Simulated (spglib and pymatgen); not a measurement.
## MoRh: one structure

Given:

```
MoRh
1.0
    4.41579     0.00000     0.00000
    0.00000     2.73491     0.00000
    0.00000     0.00000     4.81316
Mo Rh
2 2
Cartesian
  3.31184   0.00000   0.82242
  1.10395   0.00000   3.99074
  3.31184   1.36746   3.24109
  1.10395   1.36746   1.57207
```

Problem. What is the symmetry of this crystal? Give space group, standard cell and sites.

Solution. Orthorhombic, point group mmm, Pearson symbol oP4; the primitive cell holds 4 atoms. Sites, in one of the equivalent choices of origin:

Space group Pmma (No. 51); a = 4.416 Å, b = 2.735 Å, c = 4.813 Å, α = β = γ = 90.00°

```csv
atom,site,symmetry,x,y,z
Mo,2e,mm2,0.7500,0.0000,0.1709
Rh,2f,mm2,0.2500,0.5000,0.3266
```

Structure: Materials Project mp-12595, relaxed with DFT. Worked out with spglib and pymatgen to 0.01 Å.
